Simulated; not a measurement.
Consider Al vacancy in Ti2AlN (P6_3/mmc), neutral cell. The step: a nearby Al atom hops onto the vacant site; the atom moves 2.91 Å along (-0.97, 0.00, 0.00) of the unit cell; the moving atom starts with neighbours Al at 2.95, Al at 2.96, 2 Al at 3.01, Al at 3.07; 2 Ti at 2.82, 2 Ti at 2.84, 2 Ti at 2.86 Å and ends with Al at 2.95, Al at 2.96, Al at 3.01, Al at 3.02, Al at 3.07; 2 Ti at 2.82, 2 Ti at 2.84, 2 Ti at 2.86 Å. A PBE band (plane-wave PAW, a 2×2×1 k-point mesh through Γ, 72 host sites, 17 SCF runs with any check of the saddle's order, static, no finite-size correction) gives a forward barrier of 0.68 eV. The saddle point's order was not checked, and it lies on a symmetry element of the cell, where a band can be held. Forms of the defect that were not tried may lie lower.

Single points at the band's start and saddle point can refine it. Rough cost of one point, in units of the band's mean SCF on the same machine:

```json
[
 {"Level": "PBE, a 3×3×2 k-point mesh shifted by half a step along c", "Cost of one point": "about 3"},
 {"Level": "r2SCAN at 500 eV, a 2×2×1 k-point mesh through Γ", "Cost of one point": "about 2"}
]
```

**Question.** Which of these move the barrier by more than 0.1 eV, and how far does each move it?

**Answer.** Not one does. PBE, a 3×3×2 k-point mesh shifted by half a step along c: +0.03 eV; r2SCAN at 500 eV, a 2×2×1 k-point mesh through Γ: 0.00 eV. Each functional is compared with PBE at the same k-points.

The program is a code for electronic structure.
